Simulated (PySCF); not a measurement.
Method: TPSSh-D3(BJ)/def2-TZVP // PBE-D3(BJ)/def2-SVP in PySCF. All species are isolated molecules in the gas phase. One relaxed conformer stands for a flexible species; it need not be the lowest. 

Reference species: [Sc(N(CH3)2)(Br)2] (neutral, multiplicity 1).

* **charge on the central atom (meta-Löwdin)**: 1.18 e
* **HOMO**: -6.40 eV
* **LUMO**: -2.75 eV

Changed species: [Sc(N(CH3)2)2(Br)] (1 of 3 N(CH3)2 replaced by Br; the reference has 2 of 3 N(CH3)2 replaced by Br).

Q: What does the change do to the charge on the central atom (meta-Löwdin), HOMO and LUMO?

A: the charge on the central atom (meta-Löwdin) drops by 0.04 e, to 1.14 e; the HOMO goes up by 0.77 eV, to -5.63 eV; the LUMO rises by 0.81 eV, to -1.94 eV.
